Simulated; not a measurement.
Relaxed structure of a cell with a dislocation dipole in AlP (zinc blende):

```yaml
crystal:
  lattice:
    - [40.47322, 0.00000, 0.00000]
    - [20.23661, 19.07926, -1.94727]
    - [0.00000, 0.00000, 3.89454]
  atoms:
    - { symbol: Al, position: [0.08130, 0.00150, 0.48140] }
    - { symbol: P, position: [0.01969, 0.12636, 0.56561] }
    - { symbol: Al, position: [0.05411, 0.16859, 0.61481] }
    - { symbol: P, position: [0.99261, 0.29359, 0.66895] }
    - { symbol: Al, position: [0.99902, 0.99974, 0.97390] }
    - { symbol: P, position: [0.93731, 0.12465, 0.06090] }
    - { symbol: Al, position: [0.97135, 0.16751, 0.08529] }
    - { symbol: P, position: [0.90982, 0.29245, 0.14497] }
    - { symbol: Al, position: [0.94407, 0.33500, 0.18336] }
    - { symbol: P, position: [0.88236, 0.46001, 0.21645] }
    - { symbol: Al, position: [0.86147, 0.33352, 0.66282] }
    - { symbol: P, position: [0.79973, 0.45842, 0.69881] }
    - { symbol: Al, position: [0.24880, 0.99947, 0.62801] }
    - { symbol: P, position: [0.18729, 0.12466, 0.66914] }
    - { symbol: Al, position: [0.22231, 0.16588, 0.73996] }
    - { symbol: P, position: [0.16056, 0.29112, 0.77859] }
    - { symbol: Al, position: [0.16409, 0.00215, 0.02177] }
    - { symbol: P, position: [0.10268, 0.12696, 0.09897] }
    - { symbol: Al, position: [0.13814, 0.16738, 0.17905] }
    - { symbol: P, position: [0.07647, 0.29260, 0.21915] }
    - { symbol: Al, position: [0.11135, 0.33402, 0.28893] }
    - { symbol: P, position: [0.04979, 0.45927, 0.32444] }
    - { symbol: Al, position: [0.02742, 0.33527, 0.73002] }
    - { symbol: P, position: [0.96572, 0.46061, 0.75914] }
    - { symbol: Al, position: [0.41652, 0.99801, 0.74416] }
    - { symbol: P, position: [0.35478, 0.12308, 0.77879] }
    - { symbol: Al, position: [0.38897, 0.16573, 0.82044] }
    - { symbol: P, position: [0.32743, 0.29068, 0.88174] }
    - { symbol: Al, position: [0.33339, 0.99777, 0.19945] }
    - { symbol: P, position: [0.27142, 0.12310, 0.22898] }
    - { symbol: Al, position: [0.30617, 0.16480, 0.29346] }
    - { symbol: P, position: [0.24462, 0.28976, 0.34852] }
    - { symbol: Al, position: [0.27905, 0.33193, 0.40157] }
    - { symbol: P, position: [0.21738, 0.45677, 0.48789] }
    - { symbol: Al, position: [0.19597, 0.33157, 0.86456] }
    - { symbol: P, position: [0.13446, 0.45633, 0.94303] }
    - { symbol: Al, position: [0.16888, 0.49825, 0.01005] }
    - { symbol: P, position: [0.10646, 0.62283, 0.12976] }
    - { symbol: Al, position: [0.13991, 0.66611, 0.16807] }
    - { symbol: P, position: [0.07636, 0.79035, 0.31870] }
    - { symbol: Al, position: [0.08561, 0.49838, 0.46045] }
    - { symbol: P, position: [0.02334, 0.62283, 0.58021] }
    - { symbol: Al, position: [0.05754, 0.66476, 0.65640] }
    - { symbol: P, position: [0.99413, 0.78818, 0.84861] }
    - { symbol: Al, position: [0.02748, 0.83191, 0.84988] }
    - { symbol: P, position: [0.96512, 0.95675, 0.96387] }
    - { symbol: Al, position: [0.94486, 0.82964, 0.38605] }
    - { symbol: P, position: [0.88250, 0.95507, 0.50316] }
    - { symbol: Al, position: [0.58130, 0.00150, 0.75886] }
    - { symbol: P, position: [0.51969, 0.12636, 0.79952] }
    - { symbol: Al, position: [0.55411, 0.16859, 0.79253] }
    - { symbol: P, position: [0.49261, 0.29360, 0.86338] }
    - { symbol: Al, position: [0.49902, 0.99974, 0.26456] }
    - { symbol: P, position: [0.43732, 0.12465, 0.30249] }
    - { symbol: Al, position: [0.47135, 0.16751, 0.32099] }
    - { symbol: P, position: [0.40982, 0.29245, 0.38624] }
    - { symbol: Al, position: [0.44407, 0.33500, 0.39038] }
    - { symbol: P, position: [0.38236, 0.46002, 0.48231] }
    - { symbol: Al, position: [0.36147, 0.33352, 0.90947] }
    - { symbol: P, position: [0.29973, 0.45843, 0.99840] }
    - { symbol: Al, position: [0.33372, 0.50128, 0.01124] }
    - { symbol: P, position: [0.27110, 0.62610, 0.12812] }
    - { symbol: Al, position: [0.30445, 0.66977, 0.13584] }
    - { symbol: P, position: [0.24087, 0.79332, 0.31723] }
    - { symbol: Al, position: [0.25123, 0.49971, 0.52386] }
    - { symbol: P, position: [0.18868, 0.62443, 0.63952] }
    - { symbol: Al, position: [0.22220, 0.66775, 0.65984] }
    - { symbol: P, position: [0.15862, 0.79203, 0.80750] }
    - { symbol: Al, position: [0.19199, 0.83547, 0.84363] }
    - { symbol: P, position: [0.12974, 0.96009, 0.95941] }
    - { symbol: Al, position: [0.10987, 0.83373, 0.33582] }
    - { symbol: P, position: [0.04748, 0.95848, 0.44861] }
    - { symbol: Al, position: [0.74880, 0.99947, 0.61021] }
    - { symbol: P, position: [0.68729, 0.12466, 0.69427] }
    - { symbol: Al, position: [0.72231, 0.16588, 0.66467] }
    - { symbol: P, position: [0.66055, 0.29112, 0.75128] }
    - { symbol: Al, position: [0.66409, 0.00215, 0.21912] }
    - { symbol: P, position: [0.60268, 0.12696, 0.26672] }
    - { symbol: Al, position: [0.63814, 0.16739, 0.22709] }
    - { symbol: P, position: [0.57646, 0.29260, 0.31220] }
    - { symbol: Al, position: [0.61135, 0.33403, 0.28384] }
    - { symbol: P, position: [0.54979, 0.45927, 0.37358] }
    - { symbol: Al, position: [0.52742, 0.33528, 0.84401] }
    - { symbol: P, position: [0.46571, 0.46062, 0.94024] }
    - { symbol: Al, position: [0.50015, 0.50304, 0.91172] }
    - { symbol: P, position: [0.43861, 0.62833, 0.03444] }
    - { symbol: Al, position: [0.47246, 0.66657, 0.80233] }
    - { symbol: P, position: [0.41193, 0.78520, 0.60385] }
    - { symbol: Al, position: [0.41675, 0.50237, 0.47372] }
    - { symbol: P, position: [0.35387, 0.62754, 0.59669] }
    - { symbol: Al, position: [0.38673, 0.67187, 0.59729] }
    - { symbol: P, position: [0.32454, 0.79301, 0.86718] }
    - { symbol: Al, position: [0.35961, 0.83144, 0.08609] }
    - { symbol: P, position: [0.29830, 0.95651, 0.12392] }
    - { symbol: Al, position: [0.27450, 0.83611, 0.38920] }
    - { symbol: P, position: [0.21279, 0.96054, 0.50463] }
    - { symbol: Al, position: [0.91652, 0.99800, 0.49260] }
    - { symbol: P, position: [0.85478, 0.12308, 0.58305] }
    - { symbol: Al, position: [0.88897, 0.16573, 0.58404] }
    - { symbol: P, position: [0.82743, 0.29068, 0.64768] }
    - { symbol: Al, position: [0.83339, 0.99776, 0.03705] }
    - { symbol: P, position: [0.77142, 0.12309, 0.13286] }
    - { symbol: Al, position: [0.80617, 0.16479, 0.11010] }
    - { symbol: P, position: [0.74462, 0.28976, 0.18001] }
    - { symbol: Al, position: [0.77905, 0.33193, 0.16911] }
    - { symbol: P, position: [0.71738, 0.45677, 0.20763] }
    - { symbol: Al, position: [0.69597, 0.33157, 0.70578] }
    - { symbol: P, position: [0.63446, 0.45633, 0.75208] }
    - { symbol: Al, position: [0.66888, 0.49825, 0.72695] }
    - { symbol: P, position: [0.60645, 0.62284, 0.73179] }
    - { symbol: Al, position: [0.63991, 0.66611, 0.73680] }
    - { symbol: P, position: [0.57636, 0.79035, 0.71045] }
    - { symbol: Al, position: [0.58560, 0.49839, 0.27672] }
    - { symbol: P, position: [0.52334, 0.62284, 0.28141] }
    - { symbol: Al, position: [0.55753, 0.66477, 0.24709] }
    - { symbol: P, position: [0.49413, 0.78819, 0.17830] }
    - { symbol: Al, position: [0.52748, 0.83192, 0.22082] }
    - { symbol: P, position: [0.46512, 0.95675, 0.23165] }
    - { symbol: Al, position: [0.44486, 0.82965, 0.68232] }
    - { symbol: P, position: [0.38250, 0.95507, 0.69064] }
    - { symbol: Al, position: [0.83372, 0.50128, 0.72880] }
    - { symbol: P, position: [0.77111, 0.62610, 0.73668] }
    - { symbol: Al, position: [0.80445, 0.66977, 0.77269] }
    - { symbol: P, position: [0.74087, 0.79331, 0.71489] }
    - { symbol: Al, position: [0.75123, 0.49971, 0.21463] }
    - { symbol: P, position: [0.68868, 0.62443, 0.22367] }
    - { symbol: Al, position: [0.72220, 0.66775, 0.24662] }
    - { symbol: P, position: [0.65862, 0.79203, 0.22328] }
    - { symbol: Al, position: [0.69199, 0.83547, 0.23063] }
    - { symbol: P, position: [0.62974, 0.96008, 0.23944] }
    - { symbol: Al, position: [0.60987, 0.83373, 0.73667] }
    - { symbol: P, position: [0.54748, 0.95848, 0.74859] }
    - { symbol: Al, position: [0.00015, 0.50303, 0.83007] }
    - { symbol: P, position: [0.93862, 0.62832, 0.83264] }
    - { symbol: Al, position: [0.97247, 0.66656, 0.10301] }
    - { symbol: P, position: [0.91194, 0.78520, 0.42010] }
    - { symbol: Al, position: [0.91675, 0.50237, 0.26742] }
    - { symbol: P, position: [0.85387, 0.62754, 0.26962] }
    - { symbol: Al, position: [0.88674, 0.67186, 0.31334] }
    - { symbol: P, position: [0.82454, 0.79299, 0.16458] }
    - { symbol: Al, position: [0.85961, 0.83143, 0.98409] }
    - { symbol: P, position: [0.79831, 0.95650, 0.07134] }
    - { symbol: Al, position: [0.77451, 0.83610, 0.68567] }
    - { symbol: P, position: [0.71279, 0.96053, 0.69464] }
```

k-points: Γ-centred 1×1×6 mesh; occupations: Fermi-Dirac, 0.050 eV; spin polarisation not allowed. No spin-orbit coupling.

**Question.** What energy per length of line does the program with PBE give over the perfect cell, and how are the core atoms bonded?

**Answer.** 
* **energy over the perfect cell per length of line (core and elastic energy of this array)**: 0.810 eV/Å
* **number of neighbours within 2.837 Å**: 4 for 144 atoms
* **mean Al-P distance (least to greatest)**: 2.393 Å (2.317 to 2.572)
* **Kohn-Sham gap of the cell on its k-mesh**: 1.26 eV
* **weight of the highest filled level on the atoms near the cores**: 0.20
* **weight of the lowest empty level on the atoms near the cores**: 0.25
